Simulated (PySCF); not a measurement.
Gas-phase reaction: InCl₂ + InH + 3 H = 2 InH₂Cl

Computed with PySCF (xtb for GFN2) and rigid-rotor harmonic-oscillator thermochemistry at 1 bar. † marks an energy on the PBE0/def2-TZVP geometry and frequencies; other levels use their own. CCSD(T) freezes the core. Open shells (unrestricted): InCl₂ (multiplicity 2), H (multiplicity 2); the rest are closed-shell singlets. GFN2 has no spin-polarisation term. B3LYP is the form with VWN-RPA correlation. In: scalar-relativistic def2 core potential, no spin-orbit coupling. InCl₂, InH, InH₂Cl: computed as isolated molecules; such fragments, hydroxides, amides, oligomers or adducts are transient or little studied in the gas. CCSD(T) isn't extrapolated to the basis-set limit; its ΔH°(298 K) is -701.2 kJ in def2-SVP and -739.5 kJ in def2-TZVPP. The harmonic model lacks anharmonicity and excited electronic states, which grow with temperature; levels with a mode under 35 cm⁻¹ are left out. Soft modes under 120 cm⁻¹ make the harmonic entropy rough for InCl₂.

ΔH° and ΔS° at 298 K: B3LYP/def2-TZVP† -711 kJ, -313 J/K; CCSD(T)/def2-SVP† -701 kJ, -313 J/K; GFN2-xTB -743 kJ, -318 J/K; HF/def2-TZVP† -555 kJ, -313 J/K; M06-2X/def2-TZVP† -713 kJ, -313 J/K; PBE/def2-SVP -681 kJ, -314 J/K.

**Question.** With the heat capacities included, give log10 K (1 bar) at 600, 1000, 1800, 2000, 2500 K from B3LYP/def2-TZVP†, CCSD(T)/def2-SVP†, GFN2-xTB, HF/def2-TZVP†, M06-2X/def2-TZVP†, PBE/def2-SVP.

**Answer.** 
| T (K) | B3LYP/def2-TZVP† | CCSD(T)/def2-SVP† | GFN2-xTB | HF/def2-TZVP† | M06-2X/def2-TZVP† | PBE/def2-SVP |
|---|---|---|---|---|---|---|
| 600 | 45.3 | 44.4 | 47.8 | 31.7 | 45.4 | 42.6 |
| 1000 | 20.1 | 19.6 | 21.6 | 12.0 | 20.2 | 18.5 |
| 1800 | 3.3 | 3.0 | 4.2 | -1.2 | 3.4 | 2.4 |
| 2000 | 1.2 | 0.9 | 2.0 | -2.9 | 1.2 | 0.4 |
| 2500 | -2.6 | -2.8 | -1.9 | -5.8 | -2.5 | -3.2 |
